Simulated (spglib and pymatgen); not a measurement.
## EuSi2: one structure

EuSi2: tetragonal, a = 4.2787 Å, b = 4.2787 Å, c = 13.6851 Å, α = 90.00°, β = 90.00°, γ = 90.00°.

Compute d for (221) and (101) and their interplanar angle.

d(221) = 1.504 Å, d(101) = 4.084 Å, angle between normals 45.3°; both lie in the zone [2 -1 -2].

Compute d for (0 3 -2) and (-1 0 3) and their interplanar angle.

d(0 3 -2) = 1.396 Å, d(-1 0 3) = 3.121 Å, angle between normals 98.0°; both lie in the zone [923].

Compute d for (-1 3 -1) and (-1 -1 2) and their interplanar angle.

d(-1 3 -1) = 1.346 Å, d(-1 -1 2) = 2.767 Å, angle between normals 116.5°; both lie in the zone [534].

Coordinates from mp-1072248 of the Materials Project (computed, not measured). Worked out with spglib and pymatgen to 0.01 Å.
